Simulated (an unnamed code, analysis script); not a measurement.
Records of electronic-structure calculations.

```
! title: Collinear and non-collinear states of NiH2O2
! method: PBE, PAW set soft_2; spinors, patterns of moment directions started one by one (and 2 further levels or steps)
! program: the unnamed code and analysis script 1
! settings of one run: cutoff 420 eV, 4×4×4 k-mesh, Methfessel-Paxton occupations, smearing width 0.05 eV, patterns started 6
! notes: In doubt: warnings of the run leave room for a lower electronic state (unnamed code, analysis script), so energies may not be the lowest and differences between runs may mislead. The program’s warnings: magnetic order settling ended and other magnetic order. Without spin–orbit coupling only the angles between moments count. Only the listed patterns were tried.
! lowest state found: coplanar compensated
! mean cosine between nearest magnetic neighbours there: -0.5
! net moment of the lowest state: 0 μB a cell
! mean moment in the lowest state: 1.54 μB
CELL_PARAMETERS angstrom
-4.69020 -2.70789 0.00000
-4.69020 2.70789 0.00000
-3.12680 0.00000 -4.60600
ATOMIC_POSITIONS crystal
Ni 0.66667 0.66667 0.00000
Ni 0.33333 0.33333 0.00000
Ni 0.00000 0.00000 0.00000
H 0.48457 0.15123 0.54630
H 0.15123 0.81790 0.54630
H 0.81790 0.48457 0.54630
H 0.51543 0.84877 0.45370
H 0.18210 0.51543 0.45370
H 0.84877 0.18210 0.45370
O 0.40510 0.07177 0.78470
O 0.07177 0.73843 0.78470
O 0.73843 0.40510 0.78470
O 0.59490 0.92823 0.21530
O 0.26157 0.59490 0.21530
O 0.92823 0.26157 0.21530
```

Wall times in the study that this comes from, which may hold more runs than are used here (unnamed code, NiH2O2, 15 atoms, k-mesh 4×4×4, cutoff 420 eV), on shared hosts:

| run | level | hardware | runs | wall time |
| --- | --- | --- | --- | --- |
| SCF (altered settings) | PBE, noncollinear | 8 threads of Arm Neoverse V1 | 2 | 32 to 39 s each |
| SCF | PBE, spin-polarised | 8 threads of Arm Neoverse V1 | 1 | 3.4 s |
| SCF | PBE, noncollinear | 1 thread of Arm Neoverse V1 | 6 | 82 s to 10 min each |

[Logs and program files are shortened in this print: banners, set-up blocks, solver, clock and traceback lines can be left out without a mark of their own.]

[Logs are printed without paths, hosts, clocks, repeated set-up lines and the standing remarks that a program may print on its own settings, such as how far it seeks lower states.]

[Hosts, paths, dates, database ids (printed as entryN), source tags and the programs' standing remarks are cut or masked in the printed files.]
